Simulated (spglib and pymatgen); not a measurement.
**S: a form to analyse**

An unreduced description of a crystal follows.

```
S
1.0
    7.82282    -3.63858    -8.98269
    7.98367     4.48417    -3.24473
   12.31827     0.62844     2.09199
S
28
Direct
  0.55480   0.38955   0.96903
  0.84455   0.12633   0.65429
  0.84455   0.69205   0.58857
  0.71659   0.63499   0.95205
  0.15466   0.88199   0.55802
  0.46002   0.03136   0.45288
  0.70971   0.67421   0.08857
  0.09424   0.76918   0.28998
  0.39960   0.54537   0.05802
  0.99887   0.82650   0.98619
  0.55539   0.74452   0.48619
  0.09424   0.60628   0.95288
  0.31528   0.30997   0.25733
  0.46002   0.19426   0.78998
  0.15466   0.25517   0.68484
  0.71659   0.79623   0.29081
  0.99946   0.21579   0.46903
  0.83767   0.16555   0.79081
  0.55539   0.97404   0.75667
  0.55480   0.58475   0.27383
  0.23898   0.71877   0.75733
  0.99887   0.05602   0.25667
  0.31528   0.08177   0.98553
  0.39960   0.91855   0.18484
  0.99946   0.41099   0.77383
  0.23898   0.49057   0.48553
  0.83767   0.00431   0.45205
  0.70971   0.10849   0.15429
```

Q: Determine the space group and list the independent atoms.

A: Monoclinic, point group 2/m, Pearson symbol mP28; the primitive cell holds 28 atoms. Sites, in one of the equivalent choices of origin:

Space group P2₁/c (No. 14); a = 9.9463 Å, b = 7.8826 Å, c = 9.7147 Å, α = 90.00°, β = 101.39°, γ = 90.00°

```tsv
atom	site	symmetry	x	y	z
S	4e	1	0.3171	0.0814	0.1046
S	4e	1	0.5381	0.3859	0.3337
S	4e	1	0.0674	0.7829	0.0763
S	4e	1	0.2217	0.1148	0.2627
S	4e	1	0.2223	0.5976	0.1354
S	4e	1	0.3775	0.6866	0.0458
S	4e	1	0.0605	0.9194	0.2452
```

The structure is the DFT-relaxed one (GGA, GGA+U or r2SCAN) of Materials Project entry mp-557559. By spglib and pymatgen, symprec 0.01 Å.
